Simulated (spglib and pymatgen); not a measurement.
```cif
data_Al4B4O16Pb4
_chemical_formula_sum 'Al4 B4 Pb4 O16'
_space_group_name_H-M_alt 'Pnma'
_space_group_IT_number 62
_space_group_name_Hall '-P 2ac 2n'
_cell_length_a 6.96474
_cell_length_b 5.73781
_cell_length_c 8.02148
_cell_angle_alpha 90.000
_cell_angle_beta 90.000
_cell_angle_gamma 90.000
loop_
_atom_site_label
_atom_site_type_symbol
_atom_site_symmetry_multiplicity
_atom_site_Wyckoff_symbol
_atom_site_fract_x
_atom_site_fract_y
_atom_site_fract_z
_atom_site_occupancy
Al1 Al 4 a 0.00000 0.00000 0.00000 1
B1 B 4 c 0.27175 0.25000 0.24231 1
Pb1 Pb 4 c 0.06401 0.25000 0.63607 1
O1 O 8 d 0.32801 0.04352 0.31548 1
O2 O 4 c 0.10013 0.75000 0.11063 1
O3 O 4 c 0.16505 0.25000 0.09812 1
```

Q: Do the factor-group analysis of the Γ-point phonons.

A: Point group mmm, 28 atoms in the primitive cell, 84 modes. Γ = 11Ag + 7B1g + 11B2g + 7B3g + 10Au + 14B1u + 10B2u + 14B3u. Acoustic: B1u + B2u + B3u. IR active: 13B1u + 9B2u + 13B3u. Raman active: 11Ag + 7B1g + 11B2g + 7B3g. Silent: 10Au. (Labels as in phonopy's character tables, standard setting.)

Q: Which tensor components does the point group allow?

A: 
* **Point group**: mmm
* **Centre of inversion**: yes
* **Chiral (Sohncke) group**: no
* **Spontaneous polarisation**: forbidden
* **Dielectric tensor**: 3 independent; non-zero ε11, ε22, ε33
* **Piezoelectric tensor**: all zero
* **Elastic tensor**: 9 independent; non-zero C11, C12, C13, C22, C23, C33, C44, C55, C66

(Cartesian frame: a along x, b in the xy plane; Voigt indices.)

Coordinates from mp-559276 of the Materials Project (computed, not measured). Analysis: spglib and pymatgen, 0.01 Å.
